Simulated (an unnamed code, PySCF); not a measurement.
Be3, SMILES [Be]1[Be][Be]1. Atoms are numbered in the order given.

```xyz
3

Be    -1.2628     0.0000     0.0000
Be     0.6314    -1.0936     0.0000
Be     0.6314     1.0936     0.0000
```

The structure is a stationary point at B3LYP-D3(BJ)/def2-TZVPD.

Two levels are set side by side: PBE-D3(BJ)/def2-TZVPD (unnamed code) and B3LYP-D3(BJ)/def2-TZVPD (unnamed code). Each level has its own optimised geometry; the coordinates shown are those of the second. Frequencies come from the Hessian of PySCF at each geometry. Differences are taken from unrounded values.

```csv
quantity,B3LYP-D3(BJ),PBE-D3(BJ),PBE-D3(BJ) minus B3LYP-D3(BJ)
mean bond length (Å),2.187,2.193,0.006
bond Be1–Be2 (Å),2.187,2.193,0.006
bond Be1–Be3 (Å),2.187,2.193,0.006
bond Be2–Be3 (Å),2.187,2.193,0.006
highest harmonic wavenumber (cm⁻¹),482,515,33
mean harmonic wavenumber (cm⁻¹),455,474,18
zero-point energy (kcal/mol),1.95,2.03,0.08
```
